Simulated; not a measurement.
# Phonons of NbSiAg in the AlB2 type, part 2 of 3

Question: is the lattice of NbSiAg in the AlB2 type stable, and if so, what are its coupling constant and resistivity?

DFT PBE, scalar-relativistic, plane waves, PAW; PAW set soft_1.

So far. Step 3 (Relaxing cell and atoms): The largest force is now zero by symmetry and the largest stress component 0.042 GPa. The relaxed cell has a = 4.397, c = 2.896 Å (conventional setting).

The structure was built from a prototype and need not be the compound's stable phase.

## Step 4: Tight relaxation

No force is left; the cell is relaxed once more with another smearing and tight thresholds.

File input.yaml:

```yaml
crystal:
  lattice:
    - [4.3973503483, -3.2324e-06, 0.0]
    - [-2.1986723748, 3.8082187271, 0.0]
    - [0.0, 0.0, 2.8958880691]
  atoms:
    - { symbol: Nb, position: [0.0, 0.0, 0.0] }
    - { symbol: Si, position: [0.3333333333, 0.6666666667, 0.5] }
    - { symbol: Ag, position: [0.6666666667, 0.3333333333, 0.5] }
kpoints:
  mp_grid: { grid: [9, 9, 10] }
hamiltonian:
  xc: pbe
  pseudopotentials: { kind: paw, paw: { folder: soft_1 } }
scf:
  occupations: { method: methfessel_paxton, width: 0.2 }
output:
  forces: true
  stress: true
  eigenvalues: true
relax:
  adjacent_minimum: "off"
  f_tol: 0.001
  max_steps: 60
  cell: { stress_tol: 0.01 }
```

Command:

```bash
dft run input.yaml --threads 4 --pin off --max-ram 12288MiB --backend cpu --events-out ev --progress --plain --runs-dir out
```

Numbers of over 12 decimals in the logs are rounded to 6 here.

Output:

```text
[the first part of the log is left out]
  E_vxc        = -451.329190  (∫ρ·V_xc dr)
  E_paw        = -7546.615880  (= ΣΔE_a)
  E_vpaw       = -615.093086  (= ΣTr[D̂ρ^β])
  E_aug_tail   = 0.000460  (compensation charges beyond the density's cutoff)
  E_ewald      = -4013.952841
  E_smearing   = 0.001365  (= −TS)
  E_closure    = -0.000000  (closes the sum)
  Σ components = -12778.658288   (vs F -12778.658288, Δ=0.00e0)
[...]
--- Stress (GPa, compression-positive) ---
        0.001626       0.000000       0.000000
        0.000000       0.001626       0.000000
        0.000000       0.000000      -0.001244
  P = ⅓ Tr σ = 0.0007 GPa (0.007 kbar)
--- Band table (eV; the first three rows and the last of 72) ---
[...]
--- Relaxed structure (3 steps of the walk, 2 accepted, 1 SCFs on fresh bases) ---
[...]
cell:  # Å, volume = 48.5040 Å³
    - [4.397575, -3.232570973266957e-6, 0.0]
    - [-2.198785, 3.808414, 0.0]
    - [0.0, 0.0, 2.896144]
  atoms:
    - { symbol: Nb, position: [0, 0, 0.0] }
    - { symbol: Si, position: [0.333333, 0.666667, 0.500000] }
    - { symbol: Ag, position: [0.666667, 0.333333, 0.500000] }
```

The job ended after 7.7 s (4 threads of Arm Neoverse V2, shared host; peak memory 0.44 GiB).

Little changed from the start: no atom moved by 0.005 Å and no cell edge by 0.1 %.

Numbers from this step:

| Item | Value |
| --- | --- |
| pressure | 6.69e-4 GPa |
| volume per atom | 16.17 Å³/atom |

The largest force is now zero by symmetry and the largest stress component 0.0016 GPa, small enough for phonons.

## Step 5: Phonons: q 2×2×2, k 4×4×6

Couplings are defined for a stable lattice alone, so phonons come first.

File input.yaml:

```yaml
crystal:
  lattice:
    - [4.3975754902, -3.2326e-06, 0.0]
    - [-2.1987849456, 3.8084137058, 0.0]
    - [0.0, 0.0, 2.8961443733]
  atoms:
    - { symbol: Nb, position: [0.0, 0.0, 0.0] }
    - { symbol: Si, position: [0.3333333333, 0.6666666667, 0.5] }
    - { symbol: Ag, position: [0.6666666667, 0.3333333333, 0.5] }
kpoints:
  mp_grid: { grid: [4, 4, 6] }
hamiltonian:
  xc: pbe
  pseudopotentials: { kind: paw, paw: { folder: soft_1 } }
scf:
  occupations: { method: methfessel_paxton, width: 0.2 }
output:
  eigenvalues: true
phonons:
  method: dfpt
  qmesh: [2, 2, 2]
  temperatures: { t_max: 1000, t_step: 50 }
  qpath:
    path:
      - [[0.0, 0.0, 0.0], [0.5, 0.0, 0.0], [0.33333333, 0.33333333, 0.0], [0.0, 0.0, 0.0], [0.0, 0.0, 0.5], [0.5, 0.0, 0.5], [0.33333333, 0.33333333, 0.5], [0.0, 0.0, 0.5]]
      - [[0.5, 0.0, 0.5], [0.5, 0.0, 0.0]]
      - [[0.33333333, 0.33333333, 0.5], [0.33333333, 0.33333333, 0.0]]
    npoints: 10
```

Output:

```text
Warning: phonons: the dynamical matrix that this run interpolates holds no multipole term above the dipole-dipole one, and a site of this crystal is no centre of inversion, so its interpolated transverse optical and acoustic branches and sound speeds can stay off near Gamma, and the density of states and the thermodynamics with them. What a run solves at a wave vector of phonons.qpoints, Gamma apart, where the deck admits one, is free of this, and under fd what a larger phonons.supercell samples
[...]
Crystal: 3 atoms, lattice volume = 48.504 Å³
Basis set: ecut = 420 eV, 927 PW (Γ), exchange–correlation on 60×60×40 points (8 copies of the dense FFT grid, shifted against one another)
Bands: 22, of which v1, the nominal top of the filled ones, is band 18 counted from 1 (17 counted from 0)
Symmetry: 12 space group operations
k-points: 16 of 96 (time reversal used)
[...]
SCF iter   1: F=—  HF=-12781.101726 eV  |F-HF|=—  |Δ(HF+E_count)|=         —  Δρ=1.38e-1  dr2=1.24e1  ethr=3.10e-3  ⟨swp⟩=5.0  Hψ=1391  notcnv=0
[...]
SCF iter  11: F=-12778.638292 eV  HF=-12778.638292 eV  |F-HF|=0.00e0  |Δ(HF+E_count)|=  3.64e-12  S|Δr|=    0.00e0  Δρ=3.65e-8  dr2=8.73e-13  ethr=1.00e-12  ⟨swp⟩=5.0  Hψ=1267  notcnv=0
SCF 1 converged in 11 iterations: F = -12778.638292 eV  dr2 = 8.73e-13
[...]
SCF iter   3: F=-12778.638292 eV  HF=-12778.638292 eV  |F-HF|=3.64e-12  |Δ(HF+E_count)|=  9.09e-12  S|Δr|=    0.00e0  Δρ=1.04e-7  dr2=8.60e-12  ethr=1.00e-12  ⟨swp⟩=1.2  Hψ=820  notcnv=0
SCF 2 converged in 3 iterations: F = -12778.638292 eV  dr2 = 8.60e-12
phonons: the bands overlap, so this run is a metal and interpolates without the dipole-dipole term. If the crystal is really an insulator or semiconductor, its LO-TO splitting is missing
NSCF: frozen V_eff on 16 k-points
[...]
DFPT response loops at q = (0, 0, 0) (fractional): preconditioner auto → Kerker (q_TF=auto, 2.596 Å⁻¹) (partly filled bands, converged f_vac=0.000); β = 1.00, the filter's whole step (`scf.mixing.beta` (0.50) is not read by the response loops under this deck's `scf.mixing.preconditioner`; to damp them name `kerker` or `kerker_dos`, under which they read `scf.mixing.beta`, and type it under 1.00, their step now; both keys bind the ground state too); Broyden in place of MSR1
[...]
SCF converged after 11 iterations
Stability not checked: this state was not tested for a lower state beside it, because cold or Methfessel-Paxton smearing, or corrected tetrahedra, fill the levels in a way that the test cannot read (fill_not_monotonic; see scf.lower_state_search)
Free energy (F): -12778.638292 eV
[...]
Internal energy: -12778.629857 eV  (E = F + TS)
E sigma→0 (E₀):  -12778.636183 eV
Entropy (-TS):   -0.008435 eV (-2.812 meV/atom)
Fermi energy:    16.514926 eV
[...]
--- Band table (eV; the first three rows and the last of 16) ---
  k-point 0: bands = [... 14 lower, 13.5663, 13.5663, 14.0798, 17.0635, 18.6374, 18.6374, 19.3478, 19.3478]
  k-point 1: bands = [... 14 lower, 14.1701, 14.1701, 14.8662, 16.9995, 16.9995, 17.3370, 18.9159, 21.0211]
  k-point 2: bands = [... 14 lower, 14.2821, 15.4534, 15.4534, 15.8013, 15.8013, 18.1815, 19.0725, 19.7933]
  k-point 15: bands = [... 14 lower, 13.0113, 13.7294, 14.6063, 15.0160, 17.4308, 18.2435, 18.7684, 19.7513]
--- Phonons (Γ-DFPT): 6 representative perturbations + reference (Σ response iterations 18) ---
  ASR residual: 1.575e-5 → 0.000e0 eV/Å²; symmetrization residual: 7.094e-6 eV/Å²
  ASR residual per site (eV/Å²): 1.44e-5 1.57e-5 4.94e-6
  Γ frequencies (cm⁻¹): 0.00 0.00 0.00 95.86 150.99 188.08 188.08 284.52 284.52
--- Phonons (arbitrary-q DFPT): 4 irreducible q on the 2×2×2 mesh ---
  q = [0.0000, 0.0000, 0.0000] (star 1, of the zone-centre solve; hermiticity 1.33e-6, symmetrization 2.85e-7): -0.00 -0.00 0.00 95.86 150.99 188.08 188.08 284.52 284.52
  q = [0.0000, 0.0000, -0.5000] (star 1, 6 solved perturbations in 168 linear systems a pass and spin channel, the states on 40 of 96 k-point pairs; hermiticity 1.06e-6, symmetrization 3.96e-7): 103.45 138.44 138.44 159.57 159.57 168.69 178.49 300.64 300.64
[...]
sum rule: each row above includes the acoustic sum rule's correction from the zone centre's row sums; it moved no ω² by more than (0.39 cm⁻¹)²
  mesh force constants: q→R imaginary residual 2.06e-17; ASR residual 1.575e-5 → 0.000e0 eV/Å²; symmetrization residual 1.421e-14 eV/Å²
  interpolated dispersion: 93 rows × 9 modes
  density of states and harmonic sums: on the 16×16×22 q-mesh, interpolated from the force constants of a 2×2×2 supercell (no non-analytic term)
  largest difference from the sums on the solved wave vectors: F 2.06e-1 eV, S 2.77e-4 and C_V 7.12e-5 eV/K
  zero-point energy: 0.090478 eV/cell   skipped modes (ω ≤ 0): 122, of them read as no rigid motion or as one in doubt: 119 (3.068e-1 modes/cell left out, lowest -55.92 cm⁻¹)   left out of the sums: 3.42e-2 of the cell's modes: C_V's classical limit lies that fraction below 3 k_B per atom; for a crystal, a wire or a layer, F and S can be off by more, and a phonons.interpolated_qmesh denser along its periods is the remedy for the sampling
```

Run time: 28 s. Hardware: 4 threads; peak memory 0.49 GiB.

Reading the cycles: dr2 is the Hartree energy of the density residual (eV), the measure of convergence; HF is the Harris–Foulkes estimate of the energy, which meets the free energy F at convergence.

Numbers from this step:

```yaml
share_of_imaginary_modes_in_the_plain_interpolation_between_solved_wavevectors: 0.0353
highest_frequency_solved_or_plainly_interpolated: 309.8 cm⁻¹
```

Solved on the 2×2×2 mesh alone; all other wavevectors are interpolated. Phonon branches along the path, in cm⁻¹:

| point | branch 1 | branch 2 | branch 3 | branch 4 | branch 5 | branch 6 | branch 7 | branch 8 | branch 9 |
| --- | --- | --- | --- | --- | --- | --- | --- | --- | --- |
| Γ | 0 | 0 | 0 | 96 | 151 | 188 | 188 | 284 | 284 |
| halfway | -34 | 58 | 91 | 99 | 145 | 172 | 174 | 292 | 293 |
| M | -56 | 86 | 108 | 108 | 131 | 164 | 178 | 294 | 300 |
| halfway | -42 | 93 | 106 | 107 | 128 | 142 | 199 | 287 | 304 |
| K | -25 | 102 | 103 | 106 | 123 | 130 | 212 | 282 | 306 |
| halfway | -30 | 67 | 96 | 99 | 143 | 159 | 184 | 289 | 298 |
| Γ | 0 | 0 | 0 | 96 | 151 | 188 | 188 | 284 | 284 |
| halfway | 87 | 87 | 99 | 113 | 170 | 181 | 181 | 292 | 292 |
| A | 104 | 138 | 138 | 160 | 160 | 169 | 178 | 301 | 301 |
| halfway | 79 | 120 | 130 | 130 | 162 | 187 | 192 | 298 | 300 |
| L | -42 | 111 | 122 | 124 | 165 | 195 | 197 | 297 | 300 |
| halfway | -49 | 92 | 117 | 144 | 171 | 192 | 194 | 289 | 307 |
| H | -57 | 82 | 113 | 158 | 175 | 184 | 193 | 286 | 310 |
| halfway | 68 | 110 | 124 | 136 | 165 | 188 | 193 | 295 | 303 |
| A | 104 | 138 | 138 | 160 | 160 | 169 | 178 | 301 | 301 |
| jump to L | -42 | 111 | 122 | 124 | 165 | 195 | 197 | 297 | 300 |
| halfway | 59 | 69 | 95 | 127 | 163 | 169 | 190 | 296 | 300 |
| M | -56 | 86 | 108 | 108 | 131 | 164 | 178 | 294 | 300 |
| jump to H | -57 | 82 | 113 | 158 | 175 | 184 | 193 | 286 | 310 |
| halfway | 39 | 86 | 102 | 108 | 161 | 168 | 202 | 284 | 308 |
| K | -25 | 102 | 103 | 106 | 123 | 130 | 212 | 282 | 306 |

The phonon branches as a text plot (rows in cm⁻¹):

```
    302 |   **********        ***********************************
    287 |*********************          ******          *********
    272 |
    256 |
    241 |
    226 |
    211 |        ***                                         ****
    195 |       *   *    *         *************  ****    ***
    180 |*** ***     **** **********     ***  **** *  *******
    165 |   ****     **    *** ********** * **************  **
    149 |****   *   *******   ** **      * **   *     *   *  **
    134 |    ********           *****   *    *****  ** *** *   **
    119 |        **          ***   *************  **  ***   *   *
    104 |**************** *********   **     *  *****   *********
     88 |    ****  ** *  *  **     *    ***** **    ***********
     73 |  **        * *   **                        *
     58 | *           *    *        *                *
     42 | **           *  *          *       *      *        **
     27 |*              *                                      *
     12 |*              *                          *  *     *
     -3 |*              **
    -19 | *       *   **                    *                   *
    -34 |  **    * ***                *           *    *   *
    -49 |    ****                      *****            ***
         Γ    M   K      Γ       A     L  H     A|L     M|H     K
```

Lowest modes at the softest wavevector of the mesh. The modes at q = (0.000, 0.500, 0.000) (shares of kinetic energy by element, %) (negative means imaginary):

| mode | frequency (cm⁻¹) | Nb % | Si % | Ag % |
| --- | --- | --- | --- | --- |
| 1 | -55.5 | 42 | 6 | 52 |
| 2 | 85.9 | 24 | 21 | 56 |
| 3 | 107.9 | 0 | 71 | 29 |
| 4 | 108.2 | 60 | 2 | 37 |
| 5 | 131.2 | 76 | 9 | 15 |
| 6 | 164.3 | 53 | 22 | 25 |

Displacements in mode 1 (-55.5 cm⁻¹), the largest set to 1, in the home cell:
```
Nb1 0.98 0.00 0.00
Si2 0.65 0.00 0.00
Ag3 1.00 0.00 0.00
```

Displacements in mode 6 (164.3 cm⁻¹), the largest set to 1, in the home cell:
```
Nb1  0.84  0.00  0.00
Si2 -1.00  0.00  0.00
Ag3 -0.54  0.00  0.00
```

Among the solved wavevectors the lowest mode, translations apart, is -55.5 cm⁻¹, imaginary.

[end of part 2 of 3]

[Logs are printed without paths, hosts, clocks, repeated set-up lines and the standing remarks that a program may print on its own settings, such as how far it seeks lower states.]

[Hosts, paths, dates, database ids (printed as entryN), source tags and the programs' standing remarks are cut or masked in the printed files.]
